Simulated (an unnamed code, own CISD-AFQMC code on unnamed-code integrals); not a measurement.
CH4NS, SMILES `C[N+]S` (excited triplet; C–N–S–H torsion 106°) (charge 1, multiplicity 3). This triplet is an excited state, 1.20 eV above the relaxed singlet at the level composite: frozen-core CCSD(T) with HF/cc-pVQZ and the correlation energy extrapolated as X^-3 from cc-pVTZ and cc-pVQZ, plus phaseless AFQMC minus CCSD(T) in cc-pVDZ // B3LYP-D3(BJ)/def2-TZVP (unnamed code), with a statistical error of ±0.02 eV.

Cartesian coordinates (Å):
```xyz
7

C     -0.8776    -0.2487    -0.0781
N      0.4405     0.1067     0.3000
S      1.6458     1.0470    -0.1543
H     -1.5021     0.6591    -0.0628
H     -0.8827    -0.6545    -1.0975
H     -1.2703    -0.9688     0.6404
H      2.4464     0.0593    -0.6542
```
Charge +1, spin multiplicity 3.

Frozen-core energies in cc-pVDZ from the unnamed code at a geometry from B3LYP-D3(BJ)/def2-TZVP; the HF reference has <S^2> = 2.05 and the T1 diagnostic is 0.027.

```csv
level,energy (Ha)
HF,-491.82929
MP2,-492.21613
CCSD,-492.26564
CCSD(T),-492.27927
```

Q: Estimate the energies of CCSDT, phaseless AFQMC, CISD trial (own CISD-AFQMC code on the unnamed code integrals; ±0.39 mHa) and CCSDT(Q), and give each level's difference from CCSDT(Q).

A: 
| level | energy (Ha) | difference from CCSDT(Q) (mHa) |
|---|---|---|
| MP2 | -492.21613 | 65.54 |
| CCSD | -492.26564 | 16.03 |
| CCSD(T) | -492.27927 | 2.40 |
| CCSDT | -492.28063 | 1.04 |
| phaseless AFQMC, CISD trial (own CISD-AFQMC code on the unnamed code integrals; ±0.39 mHa) | -492.28088 | 0.80 |
| CCSDT(Q) | -492.28167 | 0.00 |
